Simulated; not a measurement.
Input (HF/STO-3G):

Input for the program:
```yaml
crystal:
  periodic: [false, false, false]
  atoms:
    - {symbol: F, position_ang: [1.52215281, -0.02449207, 0.02666782]}
    - {symbol: Si, position_ang: [0.00000000, 0.00000000, 0.00000000]}
    - {symbol: F, position_ang: [-0.73994970, 1.33066329, -0.00835788]}
    - {symbol: F, position_ang: [-0.78220311, -1.30617122, -0.01830993]}
basis:
  gaussian:
    orbitals: STO-3G
hamiltonian:
  xc: {name: HF}
total_charge: 1
relax: {f_tol: 0.003, max_steps: 120}
```

### Question
Predict the final energy.

### Answer
-579.52355 Eh.
